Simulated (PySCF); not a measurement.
Gas-phase reaction: TeF4 + 2 O + 2 Cl2 = TeO2 + 4 ClF

Computed with PySCF and rigid-rotor harmonic-oscillator thermochemistry at 1 bar. † marks an energy on the PBE0/def2-TZVP geometry and frequencies. Open shells (unrestricted): O (multiplicity 3); the rest are closed-shell singlets. Spin-orbit splitting is ignored; it lowers the true energy and changes the entropy of O. Te: scalar-relativistic def2 core potential, no spin-orbit coupling.

r2SCAN/def2-TZVP† gives ΔH°(298 K) = 183 kJ.

**Question.** What do PBE0/def2-SVP†, LDA/def2-TZVP†, PBE0/def2-QZVP† give?

**Answer.** PBE0/def2-SVP†: 219 kJ; LDA/def2-TZVP†: -46 kJ; PBE0/def2-QZVP†: 205 kJ. For scale, ΔH°(298 K) is 183 kJ at this level, 190 kJ at ωB97M-V/def2-TZVP†, and runs from -599 to 707 kJ over the 18 levels computed.
